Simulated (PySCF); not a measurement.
Gas-phase reaction: 2 NbF5 + 3 Cl2 + O2 = 2 NbOCl3 + 5 F2

Method: PySCF energies plus ideal-gas RRHO corrections (1 bar). † marks an energy on the PBE0/def2-TZVP geometry and frequencies; other levels use their own. MP2 freezes the core. Open shells (unrestricted): O2 (multiplicity 3); the rest are closed-shell singlets. B3LYP is the form with VWN-RPA correlation. Nb: scalar-relativistic def2 core potential, no spin-orbit coupling. MP2 isn't extrapolated to the basis-set limit.

| level | ΔH°(298 K), kJ |
|---|---|
| B3LYP/def2-TZVP† | 1984 |
| BLYP/def2-TZVP† | ___ |
| MP2/def2-TZVPP† | 1877 |
| PBE/def2-SVP | ___ |
| PBE0/def2-SVP† | ___ |
| LDA/def2-TZVP† | 2009 |
| ωB97M-V/def2-TZVP† | 1987 |

Fill in the missing entries.


- BLYP/def2-TZVP†, ΔH°(298 K), kJ: 1924
- PBE/def2-SVP, ΔH°(298 K), kJ: 1946
- PBE0/def2-SVP†, ΔH°(298 K), kJ: 1983
